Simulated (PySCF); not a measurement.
Gas-phase reaction: SnH2F2 + 2 H → SnH3F + HF

Computed with PySCF (xtb for GFN2) and rigid-rotor harmonic-oscillator thermochemistry at 1 bar. † marks an energy on the PBE0/def2-TZVP geometry and frequencies; other levels use their own. MP2 and CCSD(T) freeze the core. Open shells (unrestricted): H (multiplicity 2); the rest are closed-shell singlets. GFN2 has no spin-polarisation term. Sn: scalar-relativistic def2 core potential, no spin-orbit coupling. SnH2F2, SnH3F: computed as isolated molecules; such fragments, hydroxides, amides, oligomers or adducts are transient or little studied in the gas. MP2 isn't extrapolated to the basis-set limit; its ΔH°(298 K) is -336.9 kJ in def2-SVP and -364.4 kJ in def2-TZVPP. CCSD(T) isn't extrapolated to the basis-set limit; its ΔH°(298 K) is -366.2 kJ in def2-SVP and -388.7 kJ in def2-TZVPP. The harmonic model lacks anharmonicity and excited electronic states, which grow with temperature; levels with a mode under 35 cm⁻¹ are left out.

| level | ΔE electronic, kJ | ΔH°(298 K), kJ | ΔS°(298 K), J/K | ΔG°(1400 K), kJ |
|---|---|---|---|---|
| CCSD(T)/def2-TZVPP† | -420 | -389 | -83 | -251 |
| GFN2-xTB | -479 | -449 | -92 | -298 |
| MP2/def2-SVP† | -368 | -337 | -83 | -199 |
| MP2/def2-TZVPP† | -395 | -364 | -83 | -227 |
| PBE/def2-SVP | -379 | -349 | -84 | -212 |
| PBE/def2-TZVP† | -390 | -359 | -83 | -221 |
| PBE0/def2-QZVP† | -402 | -371 | -83 | -234 |
| LDA/def2-TZVP† | -436 | -405 | -83 | -268 |
| ωB97M-V/def2-TZVP† | -407 | -376 | -83 | -238 |
ΔH° is lowest at GFN2-xTB and highest at MP2/def2-SVP†. No reference value is set beside these.
